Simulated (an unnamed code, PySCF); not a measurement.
A series of C-H bond dissociation energy values:

A. [C-]#[N+]CC → [C-]#[N+][CH]C + H atom
B. CCC(=O)O → C[CH]C(=O)O + H atom
C. CCl (CH3Cl) [chloromethane] → [CH2]Cl + H atom
D. CCO [ethanol] → C[CH]O + H atom
E. CN (CH5N) → [CH2]N + H atom

Quantity: bond dissociation energy (enthalpy at 298 K, with B3LYP-D3(BJ) rigid-rotor harmonic-oscillator terms from PySCF), kJ/mol. Each molecule is optimised on its own at B3LYP-D3(BJ)/def2-TZVP (unnamed code), one conformer each, not searched for the lowest. Valence correlation only, unless marked. UHF or UKS for open shells. Spin-orbit coupling is left out. Non-relativistic. Basis-set limits of correlation are two-point, X^-3; Hartree-Fock from the larger set. The bracket is a focal-point correction in the basis named.

```tsv
	BHLYP-D4/def2-TZVPD (unnamed code + dftd4)	MP2/STO-3G (unnamed code)	MP2/cc-pV(D+d)Z (unnamed code)	RI-MP2/CBS(cc-pV(T+d)Z,cc-pV(Q+d)Z)+[CCSD(T)-MP2]/cc-pV(T+d)Z (unnamed code)
A	371.6	466.8	383.4	394.7
B	374.3	491.5	382.1	396.1
C	403.0	484.3	393.0	418.6
D	381.7	431.5	374.3	400.4
E	374.2	457.4	369.3	392.4
```
